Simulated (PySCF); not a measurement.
Gas-phase reaction: ZnF₂ + 4 Cl = ZnCl₂ + 2 ClF

Energies from PySCF, thermal terms from the rigid-rotor harmonic-oscillator model, ideal gas at 1 bar. † marks an energy on the PBE0/def2-TZVP geometry and frequencies. Open shells (unrestricted): Cl (multiplicity 2); the rest are closed-shell singlets. Spin-orbit splitting is ignored; it lowers the true energy and changes the entropy of Cl. Zn: all electrons, no relativistic terms.

PBE0/def2-QZVP† gives ΔH°(298 K) = -379 kJ.

What do HF/def2-TZVP†, BLYP/def2-TZVP†, PBE0/def2-SVP† give?

HF/def2-TZVP†: -49 kJ; BLYP/def2-TZVP†: -357 kJ; PBE0/def2-SVP†: -347 kJ. For scale, ΔH°(298 K) is -379 kJ at this level, -395 kJ at ωB97M-V/def2-TZVP†, and runs from -577 to 10 kJ over the 19 levels computed.
